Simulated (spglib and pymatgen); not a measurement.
```xyz
28
Lattice="9.5491 0.0000 0.0000 0.0000 6.6395 0.0000 -1.7895 0.0000 6.6482" Properties=species:S:1:pos:R:3 pbc="T T T"
Gd     5.8111     6.0062     5.4966
Gd     1.9485     0.6333     1.1516
Gd     1.0537     2.6864     4.4757
Gd     6.7059     3.9531     2.1725
S      2.1350     6.2456     4.7102
S      5.6246     0.3939     1.9380
S      4.7299     2.9258     5.2621
S      3.0297     3.7137     1.3861
Cl     8.9220     5.7130     1.2573
Cl    -1.1624     0.9265     5.3909
Cl    -0.2676     2.3933     2.0668
Cl     8.0273     4.2462     4.5814
O      5.1553     3.7985     6.4349
O      2.6043     2.8410     0.2133
O      1.7096     0.4787     3.5374
O      6.0500     6.1608     3.1108
O      1.6987     0.3842     5.8995
O      6.0610     6.2553     0.7487
O      5.1662     3.7039     4.0728
O      2.5934     2.9356     2.5754
O      2.3354     5.0055     1.2985
O      5.4242     1.6340     5.3498
O      6.3189     1.6857     2.0256
O      1.4407     4.9538     4.6226
O      4.4807     3.9013     1.3573
O      3.2789     2.7382     5.2909
O      4.1736     0.5816     1.9668
O      3.5860     6.0580     4.6814
```

### Question
Reduce this cell to its standard setting and name the space group.

### Answer
Monoclinic, point group 2/m, Pearson symbol mP28; the primitive cell holds 28 atoms. Sites, in one of the equivalent choices of origin:

Space group P2₁/c (No. 14); a = 9.5491 Å, b = 6.6395 Å, c = 6.8848 Å, α = 90.00°, β = 105.07°, γ = 90.00°

```csv
atom,site,symmetry,x,y,z
Gd,4e,1,0.2365,0.0954,0.1732
S,4e,1,0.6437,0.0593,0.2915
Cl,4e,1,0.0302,0.3605,0.3109
O,4e,1,0.2787,0.4279,0.0321
O,4e,1,0.3442,0.4421,0.3874
O,4e,1,0.2812,0.7539,0.1953
O,4e,1,0.4925,0.0876,0.2958
```

Coordinates from mp-558122 of the Materials Project (computed, not measured). Worked out with spglib and pymatgen to 0.01 Å.
